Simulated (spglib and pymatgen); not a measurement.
# PdPt in R-3m

Space group R-3m, hexagonal axes (No. 166); a = b = 2.7668 Å, c = 13.6811 Å, α = β = 90.00°, γ = 120.00°

| atom | site | symmetry | x | y | z |
|---|---|---|---|---|---|
| Pd | 3a | -3m | 0.0000 | 0.0000 | 0.0000 |
| Pt | 3b | -3m | 0.0000 | 0.0000 | 0.5000 |

In a 2×2×2 supercell of the conventional cell, repeated periodically, the Pd atom at (0.0000, 0.0000, 0.0000) of the first cell is removed; no atom relaxes.

What space group results, and how do the sites split?

Trigonal, point group -3m (order 12, from 12), Pearson symbol hP47. Geometry alone; nothing is said of energy. Sites in one of the equivalent settings:

Space group P-3m1 (No. 164); a = b = 5.5336 Å, c = 27.3622 Å, α = β = 90.00°, γ = 120.00°

| atom | site | symmetry | x | y | z |
|---|---|---|---|---|---|
| Pd | 1b | -3m. | 0.0000 | 0.0000 | 0.5000 |
| Pd | 3e | .2/m. | 0.0000 | 0.5000 | 0.0000 |
| Pd | 3f | .2/m. | 0.5000 | 0.5000 | 0.5000 |
| Pt | 6i | .m. | 0.3333 | 0.1667 | 0.4167 |
| Pt | 6i | .m. | 0.1667 | 0.3333 | 0.0833 |
| Pt | 2d | 3m. | 0.3333 | 0.6667 | 0.4167 |
| Pt | 2d | 3m. | 0.6667 | 0.3333 | 0.0833 |
| Pd | 6i | .m. | 0.3333 | 0.1667 | 0.1667 |
| Pd | 6i | .m. | 0.1667 | 0.3333 | 0.3333 |
| Pd | 2d | 3m. | 0.3333 | 0.6667 | 0.1667 |
| Pd | 2d | 3m. | 0.6667 | 0.3333 | 0.3333 |
| Pt | 6i | .m. | 0.5000 | 0.5000 | 0.2500 |
| Pt | 2c | 3m. | 0.0000 | 0.0000 | 0.2500 |

The structure is the DFT-relaxed one (GGA, GGA+U or r2SCAN) of Materials Project entry mp-1219908. (spglib and pymatgen; tolerance 0.01 Å.)
